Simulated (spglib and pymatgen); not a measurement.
# Tm₂Ge₅Rh₃: a form to analyse

```
CELL_PARAMETERS angstrom
      5.75897    -6.02649     0.00000
      5.75897     6.02649     0.00000
     -2.82238     0.00000     5.18251
ATOMIC_POSITIONS crystal
  Tm 0.59135 0.86577 0.73261
  Tm 0.40865 0.13423 0.26739
  Tm 0.13423 0.40865 0.76739
  Tm 0.86577 0.59135 0.23261
  Ge 0.26296 0.07202 0.66706
  Ge 0.73704 0.92798 0.33294
  Ge 0.92798 0.73704 0.83294
  Ge 0.07202 0.26296 0.16706
  Ge 0.78780 0.21220 0.75000
  Ge 0.21220 0.78780 0.25000
  Ge 0.49209 0.50791 0.75000
  Ge 0.50791 0.49209 0.25000
  Ge 0.22179 0.77821 0.75000
  Ge 0.77821 0.22179 0.25000
  Rh 0.53993 0.25299 0.88173
  Rh 0.46007 0.74701 0.11827
  Rh 0.74701 0.46007 0.61827
  Rh 0.25299 0.53993 0.38173
  Rh 0.99801 0.00199 0.75000
  Rh 0.00199 0.99801 0.25000
```

Q: Give the reciprocal lattice vectors (with 2π) and the volume of the Brillouin zone.

A: rows in 1/Å:
```
 0.5455  -0.5213   0.2971
 0.5455   0.5213   0.2971
 0.0000   0.0000   1.2124
```

Zone volume 0.6895 Å⁻³.

Q: Reduce the Γ-centred 5×5×7 Monkhorst–Pack mesh by symmetry and time reversal: how many points are left?

A: 54 of 175.

The structure is the DFT-relaxed one (GGA, GGA+U or r2SCAN) of Materials Project entry mp-1106021. (spglib and pymatgen; tolerance 0.01 Å.)
